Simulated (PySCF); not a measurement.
Gas-phase reaction: CH2FCF3 + 2 CH4 + CF → 5 CH2F

Energies from PySCF (xtb for GFN2), thermal terms from the rigid-rotor harmonic-oscillator model, ideal gas at 1 bar. † marks an energy on the PBE0/def2-TZVP geometry and frequencies; other levels use their own. 6-31G* has spherical d functions here. Open shells (unrestricted): CF (multiplicity 2, electronic degeneracy 4), CH2F (multiplicity 2); the rest are closed-shell singlets. GFN2 has no spin-polarisation term. Spin-orbit splitting is ignored; it lowers the true energy and changes the entropy of CF. B3LYP is the form with VWN-RPA correlation. CH2F: computed as isolated molecules; such fragments, hydroxides, amides, oligomers or adducts are transient or little studied in the gas. The harmonic model lacks anharmonicity and excited electronic states, which grow with temperature; levels with a mode under 35 cm⁻¹ are left out. Internal rotation in CH2FCF3 is treated as a harmonic vibration of one conformer, which makes the entropy rough.

```tsv
level	ΔE electronic, kJ	ΔH°(298 K), kJ	ΔS°(298 K), J/K	ΔG°(2500 K), kJ
B3LYP/6-31G*	693	662	274	-24
BLYP/def2-TZVP†	612	580	279	-120
GFN2-xTB	704	664	285	-66
HF/6-31G*	551	520	273	-157
PBE/def2-SVP	674	644	278	-51
PBE0/def2-QZVP†	630	598	279	-102
PBE0/def2-SVP†	668	637	279	-64
PBE0/def2-TZVP	637	606	279	-94
r2SCAN/def2-TZVP†	613	582	279	-118
ωB97M-V/def2-TZVP†	699	668	279	-33
```
ΔH° is lowest at HF/6-31G* and highest at ωB97M-V/def2-TZVP†. No reference value is set beside these.
